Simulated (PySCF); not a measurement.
Gas-phase reaction: 2 GeF₂ + F₂O → 2 GeF₃ + O

Method: PySCF energies plus ideal-gas RRHO corrections (1 bar). † marks an energy on the PBE0/def2-TZVP geometry and frequencies; other levels use their own. 6-31G* has spherical d functions here. Open shells (unrestricted): GeF₃ (multiplicity 2), O (multiplicity 3); the rest are closed-shell singlets. Spin-orbit splitting is ignored; it lowers the true energy and changes the entropy of O. B3LYP is the form with VWN-RPA correlation. Ge: all electrons, no relativistic terms. GeF₃: computed as isolated molecules; such fragments, hydroxides, amides, oligomers or adducts are transient or little studied in the gas.

ωB97X-V/def2-TZVP† gives ΔH°(298 K) = -204 kJ.

What do HF/6-31G*, B3LYP/def2-TZVP†, PBE/def2-SVP give?

HF/6-31G*: -561 kJ; B3LYP/def2-TZVP†: -179 kJ; PBE/def2-SVP: -108 kJ. For scale, ΔH°(298 K) is -204 kJ at this level, -193 kJ at ωB97M-V/def2-TZVP†, and runs from -588 to 436 kJ over the 20 levels computed.
